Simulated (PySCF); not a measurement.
Gas-phase reaction: 2 AsH3 + N2 ⇌ As2 + 2 NH3

Method: PySCF energies plus ideal-gas RRHO corrections (1 bar). † marks an energy on the PBE0/def2-TZVP geometry and frequencies. CCSD(T) freezes the core. All species are closed-shell singlets. As: all electrons, no relativistic terms. CCSD(T) isn't extrapolated to the basis-set limit; its ΔH°(298 K) is 38.2 kJ in def2-SVP and -3.2 kJ in def2-TZVPP. The harmonic model lacks anharmonicity and excited electronic states, which grow with temperature; levels with a mode under 35 cm⁻¹ are left out.

ΔH° and ΔS° at 298 K: BLYP/def2-TZVP† -8 kJ, -12 J/K; CCSD(T)/def2-SVP† 38 kJ, -12 J/K; CCSD(T)/def2-TZVPP† -3 kJ, -12 J/K.

Q: With the heat capacities included, give log10 K (1 bar) at 500, 1200, 1400, 1600, 2500 K from BLYP/def2-TZVP†, CCSD(T)/def2-SVP†, CCSD(T)/def2-TZVPP†.

A: 
| T (K) | BLYP/def2-TZVP† | CCSD(T)/def2-SVP† | CCSD(T)/def2-TZVPP† |
|---|---|---|---|
| 500 | 0.2 | -4.6 | -0.3 |
| 1200 | -0.5 | -2.6 | -0.8 |
| 1400 | -0.7 | -2.4 | -0.9 |
| 1600 | -0.8 | -2.3 | -1.0 |
| 2500 | -1.2 | -2.1 | -1.3 |
